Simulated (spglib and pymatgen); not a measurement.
Simulated powder pattern, Fe Kα, λ = 1.93735 Å (kinematic, ideal powder, no thermal factors, no anomalous dispersion; the 14 strongest lines at most, above 1 %, up to 2θ = 90°):

```tsv
2θ (°)	I/Imax (%)
32.10	100
37.24	8.0
41.83	93
49.97	56
53.68	1.9
60.64	37
63.94	24
67.14	7.8
70.28	29
76.38	7.8
79.36	2.0
88.19	38
```

Question: To which candidate does the pattern belong?
A) NdZn, Pm-3m (No. 221), a = b = c = 3.6708 Å, α = β = γ = 90.00°
B) TaS2, R3m, hexagonal axes (No. 160), a = b = 3.3376 Å, c = 18.9852 Å, α = β = 90.00°, γ = 120.00°
C) ZnS, F-43m (No. 216), a = b = c = 5.3874 Å, α = β = γ = 90.00°
D) Nd3S4, I-43d (No. 220), a = b = c = 8.5817 Å, α = β = γ = 90.00°

Answer: D, Nd3S4, I-43d (No. 220), a = b = c = 8.5817 Å, α = β = γ = 90.00°

Other candidates: ZnS, DFT-relaxed, Materials Project mp-10695; TaS2, DFT-relaxed, Materials Project mp-10014; NdZn, DFT-relaxed, Materials Project mp-1053.

Coordinates from mp-2656 of the Materials Project (computed, not measured). (spglib and pymatgen; tolerance 0.01 Å.)
